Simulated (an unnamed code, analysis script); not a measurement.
# Fixed-spin-moment curve of CaMn2P2

Is CaMn2P2 magnetic, nearly magnetic or plainly paramagnetic? E(M) and M(B) tell.

Main program and level: unnamed code; PBE, PAW set soft_2.

Report form: the programs' logs are mostly left out.

### 1. The structure

It takes space group P-3m1 (No. 164, trigonal). The conventional cell has a = 3.795 Å, b = 3.795 Å, c = 6.782 Å, α = 90.00°, β = 90.00°, γ = 120.00°. Nearest to Ca lie 6 P at 2.91 Å. Nearest to Mn lie 4 P at 2.27 to 2.30 Å. P has 4 Mn at 2.27 to 2.30 Å and 3 Ca at 2.91 Å nearest. Farther neighbours are not listed.

As a file:

```cif
data_structure
_symmetry_space_group_name_H-M 'P-3m1'
_symmetry_Int_Tables_number 164
_cell_length_a 3.7946
_cell_length_b 3.7946
_cell_length_c 6.7817
_cell_angle_alpha 90.000
_cell_angle_beta 90.000
_cell_angle_gamma 120.000
_cell_volume 84.57
loop_
_atom_site_label
_atom_site_type_symbol
_atom_site_symmetry_multiplicity
_atom_site_Wyckoff_symbol
_atom_site_fract_x
_atom_site_fract_y
_atom_site_fract_z
_atom_site_occupancy
Ca1 Ca 1 a 0.00000 0.00000 0.00000 1
Mn1 Mn 2 d 0.33333 0.66667 0.61665 1
P1 P 2 d 0.66667 0.33333 0.71801 1
```

The cell comes from the Materials Project, a database of computed structures, and the real compound, where it exists, may take another one.

The cell of this run holds 5 atoms, 2 of them with a starting moment; values «a cell» refer to the cell of the run in question.

### 2. The collinear state

The work starts on two spin channels, which tell the size of the moments.

Contents of input.yaml:

```yaml
crystal:
  lattice:
    - [3.7945547274, 0.0, 0.0]
    - [-1.8972773637, 3.28618079, 0.0]
    - [0.0, 0.0, 6.781744]
  atoms:
    - { symbol: Ca, position: [0.0, 0.0, 0.0] }
    - { symbol: Mn, position: [0.33333333, 0.66666667, 0.61665], spin: 3.5 }
    - { symbol: Mn, position: [0.66666667, 0.33333333, 0.38335], spin: 3.5 }
    - { symbol: P, position: [0.66666667, 0.33333333, 0.718005] }
    - { symbol: P, position: [0.33333333, 0.66666667, 0.281995] }
magnetization:
  spin_polarized: true
kpoints:
  mp_grid: { grid: [10, 10, 6] }
hamiltonian:
  xc: pbe
scf:
  occupations: { method: fermi_dirac, width: 0.05 }
  max_iter: 120
  convergence: { dr2_threshold: 1.0e-08 }
output:
  write_density: true
  write_potential: true
  elf: true
  volumetric_format: npy
```

On the command line:

```bash
dft run input.yaml --threads 1 --pin off --max-ram 2560MiB --backend cpu --events-out ev --progress --plain --runs-dir out
```

Wall time 48 s (1 thread of Arm Neoverse V1, shared host); peak memory 0.56 GiB.

Spin moment in the atom's sphere by atom:

```csv
atom,spin moment in the atom's sphere (μB)
Ca1,0.00
Mn2,1.88
Mn3,1.88
P4,-0.08
P5,-0.08
```

Tables count atoms from 1; parts of the log count from 0.

The run ends ferromagnetic, with a net moment of 3.90 μB a cell. Only this order was typed.

Spin density in the ac plane at fractional y = 0.333, with atoms of Mn and P within 0.2 Å of it.

Values in e/Å³, 24 rows by 14 columns, each cell a mean:
```
0.0 0.0 0.0 0.0 0.0 0.0 0.0 0.0 0.0 0.0 0.0 0.0 0.0 0.0
0.0 0.0 0.0 0.0 0.0 0.0 0.0 0.0 0.0 0.0 0.0 0.0 0.0 0.0
0.0 0.0 0.0 0.0 0.0 0.0 0.0 0.0 0.0 0.0 0.0 0.0 0.0 0.0
0.0 0.0 0.0 0.0 0.0 0.0 0.0 0.0 0.0 0.0 0.0 0.0 0.0 0.0
0.0 0.0 0.0 0.0 0.0 0.0 0.0 0.0 0.0 0.0 0.0 0.0 0.0 0.0
0.0 0.0 0.0 0.0 0.0 0.0 0.0 0.0 0.0 0.0 0.0 0.0 0.0 0.0
0.0 0.0 0.0 0.0 0.0 0.0 0.0 0.0 0.0 0.0 0.0 0.0 0.0 0.0
0.0 0.0 0.1 0.1 0.0 0.0 0.0 0.0 0.0 0.0 0.0 0.0 0.0 0.0
0.0 0.1 0.1 0.1 0.0 0.0 0.0 0.0 0.0 0.0 0.0 0.0 0.0 0.0
0.0 0.0 0.1 0.1 0.0 0.0 0.0 0.0 0.0 0.0 0.0 0.0 0.0 0.0
0.0 0.0 0.0 0.0 0.0 0.0 0.0 0.0 0.0 0.1 0.0 0.0 0.0 0.0
0.0 0.0 0.0 0.0 0.0 0.0 0.0 0.0 0.1 0.2 0.1 0.1 0.0 0.0
0.0 0.0 0.0 0.0 0.0 0.0 0.1 0.2 0.5 0.8 0.6 0.2 0.1 0.0
0.0 0.0 0.0 0.0 0.0 0.0 0.1 0.4 1.3 2.2 1.8 0.7 0.2 0.1
0.0 0.0 0.0 0.0 0.0 0.1 0.2 0.7 2.1 3.4 2.8 1.1 0.3 0.1
0.0 0.0 0.0 0.0 0.0 0.0 0.1 0.4 1.2 2.0 1.6 0.6 0.2 0.1
0.0 0.0 0.0 0.0 0.0 0.0 0.1 0.1 0.4 0.7 0.5 0.2 0.1 0.0
0.0 0.0 0.0 0.0 0.0 0.0 0.0 0.1 0.1 0.2 0.1 0.1 0.0 0.0
0.0 0.0 0.0 0.0 0.0 0.0 0.0 0.0 0.0 0.1 0.0 0.0 0.0 0.0
0.0 0.0 0.0 0.0 0.0 0.0 0.0 0.0 0.0 0.0 0.0 0.0 0.0 0.0
0.0 0.0 0.0 0.0 0.0 0.0 0.0 0.0 0.0 0.0 0.0 0.0 0.0 0.0
0.0 0.0 0.0 0.0 0.0 0.0 0.0 0.0 0.0 0.0 0.0 0.0 0.0 0.0
0.0 0.0 0.0 0.0 0.0 0.0 0.0 0.0 0.0 0.0 0.0 0.0 0.0 0.0
0.0 0.0 0.0 0.0 0.0 0.0 0.0 0.0 0.0 0.0 0.0 0.0 0.0 0.0
```
Columns run along a (3.8 Å), rows up along c (6.8 Å). Atoms in or near the plane, at fractional coordinates: Mn at (0.67, 0.38), P at (0.67, 0.72).

Valence density in the ac plane at fractional y = 0.333, with atoms of Mn and P within 0.2 Å of it. It is the smooth field of the valence electrons, not physical close to the nuclei.

Ten steps, logarithmic in the rise over the least value, from '0' (0 e/Å³) to '9' (24 e/Å³), each cell a mean:
```
00000000000000
00000000000000
00000001111110
00000012222211
10000122222221
10001122211222
11011122100222
11111122211222
11111122222221
11111112222211
10000111222211
00000112233211
00000123566421
11001125898631
11111136899742
11111125798632
11111123566421
11111111222111
11111111111111
01110000000000
00000000000000
00000000000000
00000000000000
00100000000000
```
Columns run along a (3.8 Å), rows up along c (6.8 Å). Atoms in or near the plane, at fractional coordinates: Mn at (0.67, 0.38), P at (0.67, 0.72).

ELF in the ac plane at fractional y = 0.333, with atoms of Mn and P within 0.2 Å of it. It is the smooth field of the valence electrons, not physical close to the nuclei.

Values, 24 rows by 14 columns, each cell a mean:
```
0.06 0.12 0.17 0.13 0.07 0.05 0.10 0.21 0.34 0.39 0.37 0.26 0.14 0.07
0.07 0.07 0.09 0.08 0.06 0.10 0.26 0.46 0.61 0.65 0.63 0.53 0.33 0.15
0.17 0.09 0.07 0.08 0.12 0.29 0.56 0.72 0.79 0.81 0.80 0.75 0.63 0.40
0.38 0.21 0.15 0.17 0.31 0.55 0.75 0.82 0.83 0.82 0.83 0.83 0.78 0.65
0.55 0.34 0.24 0.28 0.46 0.69 0.81 0.81 0.67 0.51 0.58 0.78 0.82 0.76
0.58 0.36 0.25 0.30 0.49 0.71 0.80 0.67 0.22 0.03 0.08 0.51 0.79 0.78
0.53 0.30 0.21 0.25 0.43 0.68 0.77 0.56 0.10 0.01 0.01 0.36 0.75 0.76
0.41 0.21 0.15 0.18 0.32 0.58 0.74 0.65 0.26 0.08 0.13 0.52 0.75 0.69
0.30 0.15 0.11 0.14 0.23 0.47 0.69 0.74 0.63 0.51 0.57 0.72 0.73 0.60
0.24 0.13 0.10 0.12 0.19 0.38 0.58 0.68 0.71 0.70 0.71 0.70 0.64 0.49
0.25 0.15 0.11 0.13 0.20 0.33 0.42 0.43 0.42 0.41 0.41 0.43 0.43 0.38
0.28 0.21 0.17 0.19 0.25 0.29 0.26 0.21 0.22 0.23 0.23 0.21 0.24 0.29
0.28 0.31 0.30 0.30 0.30 0.23 0.18 0.27 0.45 0.54 0.50 0.33 0.19 0.19
0.29 0.39 0.42 0.41 0.34 0.21 0.20 0.41 0.69 0.80 0.76 0.53 0.26 0.16
0.35 0.49 0.54 0.52 0.42 0.24 0.22 0.48 0.77 0.88 0.84 0.61 0.29 0.17
0.46 0.59 0.61 0.60 0.52 0.32 0.22 0.40 0.67 0.79 0.75 0.52 0.26 0.22
0.57 0.65 0.66 0.65 0.61 0.44 0.24 0.26 0.42 0.51 0.48 0.31 0.21 0.32
0.64 0.68 0.68 0.68 0.66 0.55 0.33 0.19 0.16 0.18 0.17 0.16 0.25 0.45
0.63 0.66 0.66 0.66 0.65 0.57 0.42 0.26 0.16 0.12 0.13 0.20 0.34 0.51
0.48 0.48 0.47 0.48 0.49 0.48 0.42 0.34 0.25 0.22 0.23 0.29 0.38 0.45
0.25 0.22 0.21 0.21 0.24 0.28 0.31 0.31 0.29 0.28 0.28 0.30 0.30 0.29
0.09 0.09 0.09 0.09 0.09 0.11 0.15 0.20 0.23 0.24 0.24 0.21 0.17 0.12
0.06 0.10 0.13 0.10 0.07 0.05 0.06 0.11 0.15 0.17 0.16 0.12 0.08 0.05
0.07 0.15 0.20 0.16 0.08 0.04 0.05 0.09 0.16 0.19 0.17 0.12 0.06 0.04
```
Columns run along a (3.8 Å), rows up along c (6.8 Å). Atoms in or near the plane, at fractional coordinates: Mn at (0.67, 0.38), P at (0.67, 0.72).

### 3. Denser mesh

Levels at the Fermi energy are partly filled, so moments and energy differences can hang on the k-mesh, and the state is solved again on a denser one.

input.yaml, the sections that differ from step 2:

```yaml
crystal:
  lattice:
    - [3.7945547274, 0.0, 0.0]
    - [-1.8972773637, 3.28618079, 0.0]
    - [0.0, 0.0, 6.781744]
  atoms:
    - { symbol: Ca, position: [0.0, 0.0, 0.0] }
    - { symbol: Mn, position: [0.33333333, 0.66666667, 0.61665], spin: 1.88 }
    - { symbol: Mn, position: [0.66666667, 0.33333333, 0.38335], spin: 1.88 }
    - { symbol: P, position: [0.66666667, 0.33333333, 0.718005] }
    - { symbol: P, position: [0.33333333, 0.66666667, 0.281995] }
kpoints:
  mp_grid: { grid: [12, 12, 6] }
basis:
  ecutwfc: 420.0
checkpoint:
  read: start
  write: ck
  compress: false
  write_wavefunctions: false
  write_every: 100000
# magnetization, hamiltonian, scf: as in step 2
# output: removed
```

On the command line:

```bash
dft run input.yaml --threads 2 --pin off --max-ram 5120MiB --backend cpu --events-out ev --progress --plain --runs-dir out
```

Wall time 17 s (2 threads); peak memory 0.63 GiB.

Spin moment in the atom's sphere by atom:

```csv
atom,spin moment in the atom's sphere (μB)
Ca1,0.00
Mn2,1.87
Mn3,1.87
P4,-0.08
P5,-0.08
```

The run ends ferromagnetic, with a net moment of 3.89 μB a cell, against 3.90 μB on the first mesh.

### 4. The non-magnetic reference

The state without spin is the zero of E(M).

input.yaml, the sections that differ from step 3:

```yaml
crystal:
  lattice:
    - [3.7945547274, 0.0, 0.0]
    - [-1.8972773637, 3.28618079, 0.0]
    - [0.0, 0.0, 6.781744]
  atoms:
    - { symbol: Ca, position: [0.0, 0.0, 0.0] }
    - { symbol: Mn, position: [0.33333333, 0.66666667, 0.61665] }
    - { symbol: Mn, position: [0.66666667, 0.33333333, 0.38335] }
    - { symbol: P, position: [0.66666667, 0.33333333, 0.718005] }
    - { symbol: P, position: [0.33333333, 0.66666667, 0.281995] }
# kpoints, hamiltonian, scf, basis: as in step 3
# magnetization: removed
# checkpoint: removed
```

On the command line:

```bash
dft run input.yaml --threads 1 --pin off --max-ram 2560MiB --backend cpu --events-out ev --progress --plain --runs-dir out
```

The job ended after 13 s (1 thread; peak memory 0.45 GiB).

The free collinear run lies 392 meV below it.

### 5. Without spin, levels printed

input.yaml: that of step 4 with these lines changed.

```diff
@@ -21 +21,3 @@
   ecutwfc: 420.0
+output:
+  eigenvalues: true
```

Elapsed: 13 s, on 1 thread; peak memory 0.45 GiB.

### 6. Total moment fixed at 0.562 μB

Two Fermi levels, one a spin, hold the total moment exactly, which reaches states that a free run would leave.

input.yaml, the sections that differ from step 5:

```yaml
crystal:
  lattice:
    - [3.7945547274, 0.0, 0.0]
    - [-1.8972773637, 3.28618079, 0.0]
    - [0.0, 0.0, 6.781744]
  atoms:
    - { symbol: Ca, position: [0.0, 0.0, 0.0] }
    - { symbol: Mn, position: [0.33333333, 0.66666667, 0.61665], spin: 0.281 }
    - { symbol: Mn, position: [0.66666667, 0.33333333, 0.38335], spin: 0.281 }
    - { symbol: P, position: [0.66666667, 0.33333333, 0.718005] }
    - { symbol: P, position: [0.33333333, 0.66666667, 0.281995] }
magnetization:
  spin_polarized: true
  initial_magnetization: 0.562
  spin_locking: { lock_magnetization: hard }
# kpoints, hamiltonian, scf, basis: as in step 5
# output: removed
```

It took 6.9 min on 1 thread; peak memory 1.4 GiB.

The energy is -382 meV from the state without spin, and the largest site carries 2.53 μB, while atom no. 3 (Mn) stands against the total with -2.1 μB.

### 7. Total moment fixed at 1.124 μB

input.yaml, the sections that differ from step 6:

```yaml
crystal:
  lattice:
    - [3.7945547274, 0.0, 0.0]
    - [-1.8972773637, 3.28618079, 0.0]
    - [0.0, 0.0, 6.781744]
  atoms:
    - { symbol: Ca, position: [0.0, 0.0, 0.0] }
    - { symbol: Mn, position: [0.33333333, 0.66666667, 0.61665], spin: 0.562 }
    - { symbol: Mn, position: [0.66666667, 0.33333333, 0.38335], spin: 0.562 }
    - { symbol: P, position: [0.66666667, 0.33333333, 0.718005] }
    - { symbol: P, position: [0.33333333, 0.66666667, 0.281995] }
magnetization:
  spin_polarized: true
  initial_magnetization: 1.124
  spin_locking: { lock_magnetization: hard }
# kpoints, hamiltonian, scf, basis: as in step 6
```

Wall time 7.7 min (1 thread); peak memory 1.4 GiB.

The energy is -329 meV from the state without spin, and the largest site carries 2.59 μB, while atom no. 3 (Mn) stands against the total with -1.7 μB.

### 8. Total moment fixed at 2.809 μB

input.yaml, the sections that differ from step 7:

```yaml
crystal:
  lattice:
    - [3.7945547274, 0.0, 0.0]
    - [-1.8972773637, 3.28618079, 0.0]
    - [0.0, 0.0, 6.781744]
  atoms:
    - { symbol: Ca, position: [0.0, 0.0, 0.0] }
    - { symbol: Mn, position: [0.33333333, 0.66666667, 0.61665], spin: 1.4045 }
    - { symbol: Mn, position: [0.66666667, 0.33333333, 0.38335], spin: 1.4045 }
    - { symbol: P, position: [0.66666667, 0.33333333, 0.718005] }
    - { symbol: P, position: [0.33333333, 0.66666667, 0.281995] }
magnetization:
  spin_polarized: true
  initial_magnetization: 2.809
  spin_locking: { lock_magnetization: hard }
# kpoints, hamiltonian, scf, basis: as in step 7
```

Elapsed: 43 s, on 1 thread; peak memory 0.62 GiB.

The energy is -306 meV from the state without spin, and the largest site carries 1.43 μB.

### 9. Total moment fixed at 5.056 μB

input.yaml, the sections that differ from step 8:

```yaml
crystal:
  lattice:
    - [3.7945547274, 0.0, 0.0]
    - [-1.8972773637, 3.28618079, 0.0]
    - [0.0, 0.0, 6.781744]
  atoms:
    - { symbol: Ca, position: [0.0, 0.0, 0.0] }
    - { symbol: Mn, position: [0.33333333, 0.66666667, 0.61665], spin: 2.528 }
    - { symbol: Mn, position: [0.66666667, 0.33333333, 0.38335], spin: 2.528 }
    - { symbol: P, position: [0.66666667, 0.33333333, 0.718005] }
    - { symbol: P, position: [0.33333333, 0.66666667, 0.281995] }
magnetization:
  spin_polarized: true
  initial_magnetization: 5.056
  spin_locking: { lock_magnetization: hard }
# kpoints, hamiltonian, scf, basis: as in step 8
```

The job ended after 45 s (1 thread; peak memory 0.64 GiB).

The energy is -270 meV from the state without spin, and the largest site carries 2.27 μB.

The other 5 runs of this kind were made alike; their results stand in the table below.

### 10. No field, tight threshold

A field gives a second route to the same curve. A thousand tesla shift each spin by 58 meV, and the threshold is tightened so that small induced moments are resolved.

Contents of input.yaml:

```yaml
crystal:
  lattice:
    - [3.7945547274, 0.0, 0.0]
    - [-1.8972773637, 3.28618079, 0.0]
    - [0.0, 0.0, 6.781744]
  atoms:
    - { symbol: Ca, position: [0.0, 0.0, 0.0] }
    - { symbol: Mn, position: [0.33333333, 0.66666667, 0.61665], spin: 1.87 }
    - { symbol: Mn, position: [0.66666667, 0.33333333, 0.38335], spin: 1.87 }
    - { symbol: P, position: [0.66666667, 0.33333333, 0.718005] }
    - { symbol: P, position: [0.33333333, 0.66666667, 0.281995] }
magnetization:
  spin_polarized: true
kpoints:
  mp_grid: { grid: [12, 12, 6] }
hamiltonian:
  xc: pbe
scf:
  occupations: { method: fermi_dirac, width: 0.05 }
  max_iter: 120
  convergence: { dr2_threshold: 1.0e-10 }
basis:
  ecutwfc: 420.0
```

It took 49 s on 1 thread; peak memory 0.64 GiB.

The net moment is 3.89 μB a cell.

### 11. Field of 1500 T

input.yaml: that of step 10 with these lines changed.

```diff
@@ -13,2 +13,3 @@
   spin_polarized: true
+  magnetic_field: 1500.0
 kpoints:
```

Run time: 44 s. Hardware: 1 thread; peak memory 0.62 GiB.

The net moment is 4.39 μB a cell.

2 more runs differ from these in the same keys alone and are tabled below.

### 12. Side runs that gave no result

| changed | outcome |
| --- | --- |
| magnetization.spin_polarized | refused or stopped by the program |

### 13. The curves

The energy less the state without spin by total moment:

```csv
total moment (μB/cell),energy less the state without spin (meV/cell)
0.00,0
0.56,-382
1.12,-329
1.69,-257
2.25,-220
2.81,-306
3.37,-370
3.93,-392
4.50,-361
5.06,-270
```

The field that holds a moment is half the difference of the two Fermi levels over μB.

The field that holds the moment by total moment:

```csv
total moment (μB/cell),field that holds the moment (T)
0.56,1002
1.12,2033
1.69,2189
2.25,-2719
2.81,-2438
3.37,-1399
3.93,120
4.50,1830
5.06,3726
```

Site moments:

```csv
total (μB),Ca no. 1 (μB),Mn no. 2 (μB),Mn no. 3 (μB),P no. 4 (μB),P no. 5 (μB)
0.562,0.0123,2.529,-2.099,-0.0191,0.0282
1.124,0.0162,2.59,-1.68,-0.0225,0.0295
1.685,0.0105,-1.084,2.553,0.0188,-0.0342
2.247,-0.0287,1.171,1.171,-0.0664,-0.0664
2.809,-0.0247,1.431,1.431,-0.0753,-0.0753
3.371,-0.0169,1.673,1.673,-0.0794,-0.0794
3.933,-8.00e-4,1.888,1.888,-0.0787,-0.0787
4.495,0.0191,2.082,2.082,-0.0734,-0.0734
5.056,0.0398,2.265,2.265,-0.0639,-0.0639
```

Table of total moment by field:

```csv
field (T),total moment (μB/cell)
0,3.89
300,4.00
600,4.11
1500,4.39
```

The curve does not join the state without spin smoothly (the slope dE/dM at the first moment does not lead to it, since local moments or a jump lie between), so that state is only the zero of energy, and no Stoner or Landau analysis is made.

### 14. Results

| Item | Value |
| --- | --- |
| state of the free run | ferromagnetic |
| net moment of the free run | 3.89 μB |
| energy of the free run from the state without spin | -392 meV a cell |
| lowest of the fixed moments tried | M = 3.933 μB, -392 meV |
| dM/dB between 0 and 300 T | 0.363 μB a cell per 1000 T |

At this level the system is magnetic: the free run keeps 1.87 μB on the largest site. No other order was typed. Among the fixed moments, E(M) falls 392 meV below the state without spin and is lowest near 3.933 μB on this grid. The field acts on spins alone. The 13 fixed-moment and field runs took 29 min of wall time, added up. Energies are free energies at a smearing of 0.05 eV, and with partly filled levels differences shift, at times strongly, as the smearing goes to zero.

[Logs and program files are shortened in this print: banners, set-up blocks, solver, clock and traceback lines can be left out without a mark of their own.]

[Logs are printed without paths, hosts, clocks, repeated set-up lines and the standing remarks that a program may print on its own settings, such as how far it seeks lower states.]

[Hosts, paths, dates, database ids (printed as entryN), source tags and the programs' standing remarks are cut or masked in the printed files.]
